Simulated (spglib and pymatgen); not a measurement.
Space group R3m, hexagonal axes (No. 160); a = b = 3.878 Å, c = 19.012 Å, α = β = 90.00°, γ = 120.00°

```tsv
atom	site	symmetry	x	y	z
Zn	3a	3m	0.0000	0.0000	0.0015
Ga	3a	3m	0.0000	0.0000	0.4989
P	3a	3m	0.0000	0.0000	0.1259
S	3a	3m	0.0000	0.0000	0.6237
```

Problem. Do the factor-group analysis of the Γ-point phonons.

Solution. Point group 3m, 4 atoms in the primitive cell, 12 modes. Γ = 4A1 + 4E. Acoustic: A1 + E. IR active: 3A1 + 3E. Raman active: 3A1 + 3E. Silent: none. (Labels as in phonopy's character tables, standard setting.)

Structure: Materials Project mp-1215443, relaxed with DFT. By spglib and pymatgen, symprec 0.01 Å.
